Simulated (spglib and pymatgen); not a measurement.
# SmCo9Si4 structure problem

Space group I4/mcm (No. 140); a = b = 7.6723 Å, c = 11.5556 Å, α = β = γ = 90.00°

```json
[
 {"atom": "Sm", "site": "4a", "symmetry": "422", "x": "0.0000", "y": "0.0000", "z": "0.2500"},
 {"atom": "Co", "site": "16l", "symmetry": "..m", "x": "0.3714", "y": "0.1286", "z": "0.1802"},
 {"atom": "Co", "site": "4d", "symmetry": "m.mm", "x": "0.0000", "y": "0.5000", "z": "0.0000"},
 {"atom": "Co", "site": "16k", "symmetry": "m..", "x": "0.1963", "y": "0.0680", "z": "0.0000"},
 {"atom": "Si", "site": "16l", "symmetry": "..m", "x": "0.1675", "y": "0.3325", "z": "0.1244"}
]
```

Primitive lattice vectors (Å):
```
-3.8362   3.8362   5.7778
 3.8362  -3.8362   5.7778
 3.8362   3.8362  -5.7778
```

### Question
Compute the reciprocal basis b1, b2, b3 (a_i·b_j = 2π δ_ij).

### Answer
rows in 1/Å:
```
0.0000  0.8189  0.5437
0.8189  0.0000  0.5437
0.8189  0.8189  0.0000
```

Zone volume 0.7293 Å⁻³.

### Question
Reduce the Γ-centred 6×6×6 Monkhorst–Pack mesh by symmetry and time reversal: how many points are left?

### Answer
30 of 216.

Coordinates from mp-567852 of the Materials Project (computed, not measured). Analysis: spglib and pymatgen, 0.01 Å.
